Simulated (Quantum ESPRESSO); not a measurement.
```xyz
10
Lattice="0.0000 4.5441 4.5441 4.5441 0.0000 4.5441 4.5441 4.5441 0.0000" Properties=species:S:1:pos:R:3 pbc="T T T"
K      6.8162     6.8162     6.8162
K      2.2721     2.2721     2.2721
Rb     4.5441     4.5441     4.5441
Ga     0.0000     0.0000     0.0000
F      1.9236     4.5441     4.5441
F      7.1647     4.5441     4.5441
F      4.5441     1.9236     4.5441
F      4.5441     7.1647     4.5441
F      4.5441     4.5441     1.9236
F      4.5441     4.5441     7.1647
```
The geometry is a computed Materials Project entry, not a measured one. It is K2RbGaF6 in Fm-3m; whether this form has been observed was not checked. Stability against distortions was not tested.

A lattice sum over point charges, one formal value an element (K +1, Rb +1, Ga +3, F -1), with no Sternheimer factor, costs far less than a self-consistent run. Taken along the main axis of each site's self-consistent tensor, it gives:

```json
[
 {"site": "F (atoms 5, 6, 7, 8, 9, 10)", "V along that axis, point charges (a.u.)": "0.105"}
]
```

Task: How do the values of the PAW reconstruction of the field gradient on a scalar-relativistic PBE ground state (a modified build of Quantum ESPRESSO, JTH datasets) compare?

Result: 
```json
[
 {"site": "F", "Vzz, PAW (a.u.)": "0.805", "PAW over point charges": "7.6"}
]
```
  Cores are frozen. Against all-electron runs on small test molecules, this scheme's |Vzz| missed by −6 to +4 % (−29 % in KF) on F.
